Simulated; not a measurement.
# A thicker film of CaSnO3 (001), CaO faces from two thinner ones

In a field along its normal an insulating film takes a dipole p. Written as a length, p/(ε₀AE), it should grow by 1 − 1/ε for each ångström added.

**Method.** Plane waves with PAW datasets (the program's set soft_2), PBEsol; perovskite films relaxed at a bulk in-plane lattice constant near the measured one, then held in weak fields of both signs with a dipole correction (A is the cell's area, E the outer field).

| run | distance between the outer atoms (Å) | p/(ε₀AE) (Å) |
| --- | --- | --- |
| 2 units | 8.151 | 8.008 |
| 3 units | 12.207 | 11.074 |
| 5 units | 20.320 | ? |

Q: Estimate the withheld value from the rows shown.

Two rows fix a line: slope = (11.074 − 8.008) / (12.207 − 8.151) = 0.7559, intercept 1.8467. That slope means ε = 1/(1 − 0.7559) = 4.10. At 20.320 it gives 0.7559 × 20.320 + 1.8467 = 17.207 Å, beyond the rows fitted. Rounding of the rows alone allows about ±0.004 Å there; two rows can't show whether the line holds.

The run itself gives 17.241 Å: a miss of +0.034 Å, or 0.2 % of the value. The length is met to within 1 %, though ε is more sensitive than the length: the two thickest films give ε = 4.17.

Caveats: This is the electronic response alone. A unit is one step of the cut along the normal (a plane, a pair of planes or a cell), and the layers relax along it, away from their bulk spacing where the functional's lattice constant differs from the one held.

Measured cost of this study's runs, whether or not they are used above (PBEsol, k-mesh 8×8×1, cutoff 420 eV), all on 4 threads of Arm Neoverse V1, shared host:

| run | formula | atoms | runs | wall time |
| --- | --- | --- | --- | --- |
| relaxation of atoms | Ca3Sn2O7 | 12 | 3 | 46 s to 1.8 min each |
| SCF | Ca3Sn2O7 | 12 | 2 | 20 s each |
| relaxation of atoms | Ca4Sn3O10 | 17 | 1 | 2.9 min |
| SCF | Ca4Sn3O10 | 17 | 2 | 35 s each |
| relaxation of atoms and DOS | Ca6Sn5O16 | 27 | 1 | 8 min |
| SCF | Ca6Sn5O16 | 27 | 2 | 98 to 99 s each |
| relaxation of atoms | Ca6Sn5O16 | 27 | 2 | 4.5 to 4.6 min each |
